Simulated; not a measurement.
Simulated powder pattern, Fe Kα, λ = 1.93735 Å (kinematic, ideal powder, no thermal factors, no anomalous dispersion; the 14 strongest lines at most, above 1 %, up to 2θ = 90°):

| 2θ (°) | I/Imax (%) |
|---|---|
| 32.66 | 6.9 |
| 36.08 | 26 |
| 45.94 | 31 |
| 46.40 | 7.0 |
| 49.01 | 79 |
| 49.89 | 36 |
| 57.50 | 100 |
| 60.53 | 39 |
| 66.99 | 55 |
| 68.44 | 3.8 |
| 70.15 | 2.8 |
| 76.54 | 3.1 |
| 78.52 | 6.9 |
| 87.99 | 28 |

Question: Which structure gives this pattern?
A. NiGe, P-6m2 (No. 187), a = b = 3.5719 Å, c = 2.6372 Å, α = β = 90.00°, γ = 120.00°
B. CrGe2, I4/mcm (No. 140), a = b = 6.0541 Å, c = 4.8667 Å, α = β = γ = 90.00°
C. V2Ge, P4/nmm, origin choice 1 (No. 129), a = b = 3.5103 Å, c = 6.8901 Å, α = β = γ = 90.00°

Answer: C, V2Ge, P4/nmm, origin choice 1 (No. 129), a = b = 3.5103 Å, c = 6.8901 Å, α = β = γ = 90.00°

Other candidates: NiGe, PBE; CrGe2, PBE.

The structure was relaxed: PBE, not spin-polarised, no dispersion term. These elements were put into this structure type; it need not be a real phase. Analysis: spglib and pymatgen, 0.01 Å.
